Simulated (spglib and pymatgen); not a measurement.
```cif
data_As4O16Sm4
_chemical_formula_sum 'Sm4 As4 O16'
_space_group_name_H-M_alt 'I41/amd :1'
_space_group_IT_number 141
_space_group_name_Hall 'I 4bw 2bw -1bw'
_cell_length_a 7.21185
_cell_length_b 7.21185
_cell_length_c 6.40548
_cell_angle_alpha 90.000
_cell_angle_beta 90.000
_cell_angle_gamma 90.000
loop_
_atom_site_label
_atom_site_type_symbol
_atom_site_symmetry_multiplicity
_atom_site_Wyckoff_symbol
_atom_site_fract_x
_atom_site_fract_y
_atom_site_fract_z
_atom_site_occupancy
Sm1 Sm 4 a 0.00000 0.00000 0.00000 1
As1 As 4 b 0.00000 0.00000 0.50000 1
O1 O 16 h 0.32042 0.00000 0.07899 1
```

Task: Compute the powder pattern for Ag Kα radiation (λ = 0.560885 Å).

Result: Simulated powder pattern, Ag Kα, λ = 0.560885 Å (kinematic, ideal powder, no thermal factors, no anomalous dispersion; the 30 strongest lines at most, above 1 %, up to 2θ = 30°):

| 2θ (°) | d (Å) | I/Imax (%) | hkl |
|---|---|---|---|
| 6.71 | 4.789 | 13 | (101) |
| 8.92 | 3.606 | 100 | (200) |
| 11.17 | 2.881 | 3.7 | (211) |
| 11.87 | 2.712 | 77 | (112) |
| 12.63 | 2.550 | 25 | (220) |
| 13.45 | 2.395 | 2.5 | (202) |
| 14.32 | 2.251 | 8.6 | (301) |
| 15.75 | 2.047 | 5.7 | (103) |
| 16.89 | 1.909 | 7.4 | (321) |
| 17.37 | 1.858 | 70 | (312) |
| 17.90 | 1.803 | 18 | (400) |
| 18.13 | 1.780 | 2.3 | (213) |
| 19.13 | 1.687 | 1.4 | (411) |
| 20.03 | 1.613 | 17 | (420) |
| 20.17 | 1.601 | 4.3 | (004) |
| 20.24 | 1.596 | 1.2 | (303) |
| 21.53 | 1.501 | 22 | (332) |
| 22.09 | 1.464 | 15 | (204) |
| 22.99 | 1.407 | 3.4 | (431)+(501) |
| 23.87 | 1.356 | 14 | (224) |
| 23.92 | 1.353 | 1.5 | (413) |
| 25.04 | 1.294 | 19 | (512) |
| 25.42 | 1.275 | 4.8 | (440) |
| 26.99 | 1.202 | 6.1 | (600) |
| 27.09 | 1.197 | 7.9 | (404) |
| 27.14 | 1.195 | 1.5 | (503)+(433) |
| 27.25 | 1.191 | 1.5 | (215) |
| 28.13 | 1.154 | 15 | (532) |
| 28.47 | 1.140 | 7.6 | (620) |
| 28.58 | 1.136 | 15 | (424) |

Coordinates from mp-12929 of the Materials Project (computed, not measured). (spglib and pymatgen; tolerance 0.01 Å.)
